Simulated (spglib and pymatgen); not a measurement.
An unreduced description of a crystal follows.

```
Mg4CuNi
1.0
    5.16541     0.00000     0.00000
    5.16541     0.00000   -13.35891
    2.58270     4.47338   -13.35891
Cu Mg Ni
3 12 3
Direct
  0.59112   0.91805   0.41250
  0.75779   0.25138   0.41250
  0.42445   0.08472   0.91250
  0.91908   0.41267   0.75121
  0.58574   0.26214   0.23508
  0.26316   0.90730   0.58992
  0.14308   0.86609   0.41250
  0.59650   0.09009   0.07379
  0.97641   0.53276   0.41250
  0.03916   0.47001   0.91250
  0.41370   0.75676   0.07379
  0.20583   0.30334   0.41250
  0.76854   0.07934   0.75121
  0.37250   0.63667   0.41250
  0.80974   0.69943   0.91250
  0.92445   0.08472   0.91250
  0.25779   0.75138   0.91250
  0.59112   0.41805   0.91250
```

Task: Reduce this cell to its standard setting and name the space group.

Result: Hexagonal, point group 622, Pearson symbol hP18; the primitive cell holds 18 atoms. Sites, in one of the equivalent choices of origin:

Space group P6₂22 (No. 180); a = 5.1654 Å, b = 5.1654 Å, c = 13.3589 Å, α = 90.00°, β = 90.00°, γ = 120.00°

```json
[
 {"atom": "Mg", "site": "6i", "symmetry": "..2", "x": "0.1613", "y": "0.3226", "z": "0.0000"},
 {"atom": "Mg", "site": "6f", "symmetry": "2..", "x": "0.5000", "y": "0.5000", "z": "0.2186"},
 {"atom": "Cu", "site": "3d", "symmetry": "222", "x": "0.5000", "y": "0.0000", "z": "0.5000"},
 {"atom": "Ni", "site": "3b", "symmetry": "222", "x": "0.0000", "y": "0.0000", "z": "0.1667"}
]
```

Structure: Materials Project mp-1222193, relaxed with DFT. Worked out with spglib and pymatgen to 0.01 Å.
